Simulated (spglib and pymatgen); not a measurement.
Total pair distribution g(r) of the ideal crystal, all pairs weighted alike, broadened by a Gaussian of σ = 0.08 Å:

```json
[
 {"r (Å)": "2.2", "g(r)": "0.00"},
 {"r (Å)": "2.3", "g(r)": "0.05"},
 {"r (Å)": "2.4", "g(r)": "0.69"},
 {"r (Å)": "2.5", "g(r)": "2.64"},
 {"r (Å)": "2.6", "g(r)": "3.43"},
 {"r (Å)": "2.7", "g(r)": "2.42"},
 {"r (Å)": "2.8", "g(r)": "2.22"},
 {"r (Å)": "2.9", "g(r)": "1.84"},
 {"r (Å)": "3.0", "g(r)": "1.19"},
 {"r (Å)": "3.1", "g(r)": "0.88"},
 {"r (Å)": "3.2", "g(r)": "1.14"},
 {"r (Å)": "3.3", "g(r)": "0.71"},
 {"r (Å)": "3.4", "g(r)": "0.44"},
 {"r (Å)": "3.5", "g(r)": "1.10"},
 {"r (Å)": "3.6", "g(r)": "1.55"},
 {"r (Å)": "3.7", "g(r)": "1.23"},
 {"r (Å)": "3.8", "g(r)": "0.98"},
 {"r (Å)": "3.9", "g(r)": "0.59"},
 {"r (Å)": "4.0", "g(r)": "0.26"},
 {"r (Å)": "4.1", "g(r)": "0.08"},
 {"r (Å)": "4.2", "g(r)": "0.12"},
 {"r (Å)": "4.3", "g(r)": "0.49"},
 {"r (Å)": "4.4", "g(r)": "0.90"},
 {"r (Å)": "4.5", "g(r)": "0.70"},
 {"r (Å)": "4.6", "g(r)": "0.46"},
 {"r (Å)": "4.7", "g(r)": "0.85"},
 {"r (Å)": "4.8", "g(r)": "1.26"},
 {"r (Å)": "4.9", "g(r)": "1.50"},
 {"r (Å)": "5.0", "g(r)": "1.90"},
 {"r (Å)": "5.1", "g(r)": "2.31"},
 {"r (Å)": "5.2", "g(r)": "1.80"},
 {"r (Å)": "5.3", "g(r)": "1.41"},
 {"r (Å)": "5.4", "g(r)": "1.13"},
 {"r (Å)": "5.5", "g(r)": "0.59"},
 {"r (Å)": "5.6", "g(r)": "0.53"},
 {"r (Å)": "5.7", "g(r)": "0.76"},
 {"r (Å)": "5.8", "g(r)": "1.04"},
 {"r (Å)": "5.9", "g(r)": "1.07"},
 {"r (Å)": "6.0", "g(r)": "0.76"}
]
```

Pick the candidate that matches the pair distribution.
(A) Hf9SiMo4, P6₃/mmc (No. 194), a = b = 8.6482 Å, c = 8.7230 Å, α = β = 90.00°, γ = 120.00°
(B) Tm2Si3Pd, P6₃/mmc (No. 194), a = b = 8.1637 Å, c = 7.7386 Å, α = β = 90.00°, γ = 120.00°
(C) Tm2Si4Mo3, P2₁/c (No. 14), a = 6.7976 Å, b = 6.8621 Å, c = 6.6741 Å, α = γ = 90.00°, β = 108.78°

C, Tm2Si4Mo3, P2₁/c (No. 14), a = 6.7976 Å, b = 6.8621 Å, c = 6.6741 Å, α = γ = 90.00°, β = 108.78°

Other candidates: Hf9SiMo4, DFT-relaxed, Materials Project mp-1194003; Tm2Si3Pd, DFT-relaxed, Materials Project mp-1208008.

Coordinates from mp-1188982 of the Materials Project (computed, not measured). Analysis: spglib and pymatgen, 0.01 Å.
